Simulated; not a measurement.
The gradient vanishes at this geometry of [silole]+.

```xyz
11

C     -1.1474     0.7648    -0.3420
C      0.2130     1.2501    -0.3669
Si     1.3897    -0.0911     0.2747
C     -0.1008    -1.2574     0.3895
C     -1.2775    -0.6056    -0.1374
H     -1.9989     1.4524    -0.4035
H      0.5398     2.2005    -0.7944
H      2.0784    -0.3275     1.6031
H      2.5542     0.0231    -0.6874
H     -0.0828    -2.2304     0.8851
H     -2.1677    -1.1790    -0.4208
```
Charge +1, spin multiplicity 4.

Task: Is this stationary point a minimum or a saddle point for PBE/def2-TZVP, unrestricted? Give the evidence from the Hessian.

Result: Minimum. Modes (cm⁻¹): 172, 248, 266, 346, 448, 483, 574, 593, 600, 667, 677, 772, 777, 833, 955, 975, 1033, 1077, 1128, 1238, 1404, 1974, 2020, 3072, 3083, 3126, 3126. At this level the state lies 3.21 eV above the end found at multiplicity 2. At this point <S²> = 3.76.
